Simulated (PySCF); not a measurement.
Gas-phase reaction: BH₂F + 2 H₂O₂ ⇌ BF(OH)₂ + 2 H₂O

Method: PySCF energies (xtb for GFN2) plus ideal-gas RRHO corrections (1 bar). S°(298 K) at PBE0/def2-TZVP differs from the NASA 1993 table for H₂O₂ (-8 J/mol/K); whether the harmonic model or the table's entry is off was not settled. † marks an energy on the PBE0/def2-TZVP geometry and frequencies; other levels use their own. MP2 and CCSD(T) freeze the core. All species are closed-shell singlets. B3LYP is the form with VWN-RPA correlation. No R ln 2 is added for the mirror-image form of H₂O₂. BH₂F, BF(OH)₂: computed as isolated molecules; such fragments, hydroxides, amides, oligomers or adducts are transient or little studied in the gas. MP2 isn't extrapolated to the basis-set limit; its ΔH°(298 K) is -976.0 kJ in def2-SVP and -985.3 kJ in def2-TZVPP. CCSD(T) isn't extrapolated to the basis-set limit; its ΔH°(298 K) is -932.8 kJ in def2-SVP and -944.3 kJ in def2-TZVPP. The harmonic model lacks anharmonicity and excited electronic states, which grow with temperature; levels with a mode under 35 cm⁻¹ are left out. Internal rotation in H₂O₂, BF(OH)₂ is treated as a harmonic vibration of one conformer, which makes the entropy rough. Warning, point group unlike the PBE0 one: H₂O₂ (GFN2-xTB).

| level | ΔE electronic, kJ | ΔH°(298 K), kJ | ΔS°(298 K), J/K | ΔG°(1600 K), kJ |
|---|---|---|---|---|
| B3LYP/def2-TZVP† | -921 | -911 | -23 | -882 |
| CCSD(T)/def2-TZVPP† | -955 | -944 | -23 | -915 |
| GFN2-xTB | -691 | -683 | -27 | -645 |
| MP2/def2-SVP† | -987 | -976 | -23 | -947 |
| MP2/def2-TZVPP† | -996 | -985 | -23 | -956 |
| PBE/def2-TZVP† | -897 | -886 | -23 | -857 |
| PBE0/def2-TZVP | -936 | -925 | -23 | -896 |
ΔH° is lowest at MP2/def2-TZVPP† and highest at GFN2-xTB. No reference value is set beside these.
